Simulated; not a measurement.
**Habitual settings against a tight run: BiS (P1, 4 atoms in the cell)**

Self-consistent single point.

```
CELL_PARAMETERS angstrom
      2.84711    -2.80451     0.00000
      2.84711     2.80451     0.00000
     -1.65829     0.00000    10.92522
ATOMIC_POSITIONS crystal
  Bi 0.19174 0.17992 0.33810
  Bi 0.80392 0.80866 0.66054
  S  0.73984 0.74416 0.38270
  S  0.26449 0.26726 0.61866
```

Method: r2SCAN, harder PAW files (source: dft) made with PBE (plane waves).

Base settings: basis.ecutwfc = 510 eV; kpoints.mp_grid.grid = 6 6 2; hamiltonian.xc = r2scan; hamiltonian.pseudopotentials = {kind: paw, source: dft}; scf.occupations.method = fermi_dirac; scf.occupations.width = 0.1 eV.

Tight run (finer mesh or higher cutoff; not a proven limit): basis.ecutwfc: 510 eV → 715 eV; kpoints.mp_grid.grid: 6 6 2 → 9 9 3; scf.convergence.dr2_threshold: default (1e-07 eV) → 1e-09 eV. It gave Fermi level (on the code's own zero) 4.82 eV; pressure -0.79 GPa; largest force (vector length) 0.270 eV/Å.

Quick runs, as changes from the base:
- A: the base itself
- B: basis.ecutwfc: 510 eV → 305 eV; kpoints.mp_grid.grid: 6 6 2 → 1 1 1; scf.occupations.method: fermi_dirac → methfessel_paxton; scf.occupations.width: 0.1 eV → 0.272 eV; scf.convergence.dr2_threshold: default (1e-07 eV) → 0.001 eV
- C: basis.ecutwfc: 510 eV → 410 eV; kpoints.mp_grid.grid: 6 6 2 → 2 2 2
- D: basis.ecutwfc: 510 eV → 255 eV; kpoints.mp_grid.grid: 6 6 2 → 2 2 2; scf.occupations.method: fermi_dirac → methfessel_paxton; scf.occupations.width: 0.1 eV → 0.272 eV; kpoints.mp_grid.shift: default → 0.5 0.5 0.5

Energies are extrapolated to zero smearing width, which holds to low order in the width alone.

The count of work is k-points × plane waves × bands × iterations; it is no time. 

Pressures in the table are the program's without its Pulay estimate, at a fixed set of plane waves; the tight run's value above holds the estimate.

The starting cell comes from a database of computed structures (which also holds hypothetical and non-ambient phases and stackings), without a prior relaxation at this level. Its atoms were displaced at random from the sites of space group no. 12. The run gives no clean gap (levels at the Fermi energy touch, overlap or are partly filled at this smearing), which alone does not show that the compound is a metal.

```csv
run,energy less tight (meV/atom),pressure less tight (GPa),largest miss in a force vector (eV/Å),count of work / tight
A,-1.4,0.02,0.053,0.16
B,1139.7,-26.35,2.862,0.0016
C,332.0,1.79,1.247,0.029
D,6047.3,-130.14,0.670,0.0070
```

Among the runs at the tight run's level, the energy misses run from 1.4 to 6047.3 meV/atom.

Left out of this page: 2 runs of the series outside the window shown, repeating another row's setting, or not comparable.

Keys are those of the program.
